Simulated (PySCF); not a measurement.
Gas-phase reaction: 2 Se(CH3)2 = 2 H2Se + C4H8 (cyclic)

Method: PySCF energies plus ideal-gas RRHO corrections (1 bar). † marks an energy on the PBE0/def2-TZVP geometry and frequencies; other levels use their own. 6-31G* has spherical d functions here. All species are closed-shell singlets. B3LYP is the form with VWN-RPA correlation. Se: all electrons, no relativistic terms. The harmonic model lacks anharmonicity and excited electronic states, which grow with temperature; levels with a mode under 35 cm⁻¹ are left out. Internal rotation in Se(CH3)2 is treated as a harmonic vibration of one conformer, which makes the entropy rough.

ΔH° and ΔS° at 298 K: B3LYP/6-31G* 84 kJ, 101 J/K; BLYP/def2-TZVP† 80 kJ, 101 J/K; HF/6-31G* 63 kJ, 105 J/K; M06-2X/def2-TZVP† 93 kJ, 101 J/K.

Task: With the heat capacities included, give log10 K (1 bar) at 500, 600, 1000, 1400, 1800 K from B3LYP/6-31G*, BLYP/def2-TZVP†, HF/6-31G*, M06-2X/def2-TZVP†.

Result: 
```
T (K)  B3LYP/6-31G*  BLYP/def2-TZVP†  HF/6-31G*  M06-2X/def2-TZVP†
-----  ------------  ---------------  ---------  -----------------
500            -3.6             -3.2       -1.2               -4.5
600            -2.2             -1.8       -0.1               -2.9
1000            0.5              0.8        1.9                0.1
1400            1.6              1.8        2.7                1.4
1800            2.2              2.4        3.1                2.0
```
